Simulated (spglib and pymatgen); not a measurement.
The cell below is in an arbitrary setting: basis, origin, orientation and order of atoms are not standard.

```yaml
crystal:
  lattice:
    - [0.00000, 2.84634, -4.39418]
    - [0.00000, -2.84634, -8.78837]
    - [-2.46500, 1.42317, -8.78837]
  atoms:
    - { symbol: F, position: [0.88591, 0.48684, 0.54113] }
    - { symbol: F, position: [0.58657, 0.24205, 0.43560] }
    - { symbol: F, position: [0.39633, 0.89172, 0.38105] }
    - { symbol: F, position: [0.86757, 0.76784, 0.03072] }
    - { symbol: F, position: [0.35715, 0.36296, 0.19081] }
    - { symbol: F, position: [0.16691, 0.01263, 0.13625] }
    - { symbol: Mg, position: [0.37674, 0.62734, 0.78593] }
    - { symbol: Mn, position: [0.87674, 0.12734, 0.78593] }
```

What is the symmetry of this crystal? Give space group, standard cell and sites.

Trigonal, point group -3, Pearson symbol hR8; the primitive cell holds 8 atoms. Sites, in one of the equivalent choices of origin:

Space group R-3, hexagonal axes (No. 148); a = 4.930 Å, b = 4.930 Å, c = 13.183 Å, α = 90.00°, β = 90.00°, γ = 120.00°

```tsv
atom	site	symmetry	x	y	z
Mg	3b	-3.	0.0000	0.0000	0.5000
Mn	3a	-3.	0.0000	0.0000	0.0000
F	18f	1	0.3867	0.0182	0.2538
```

Structure: Materials Project mp-1391800, relaxed with DFT. By spglib and pymatgen, symprec 0.01 Å.
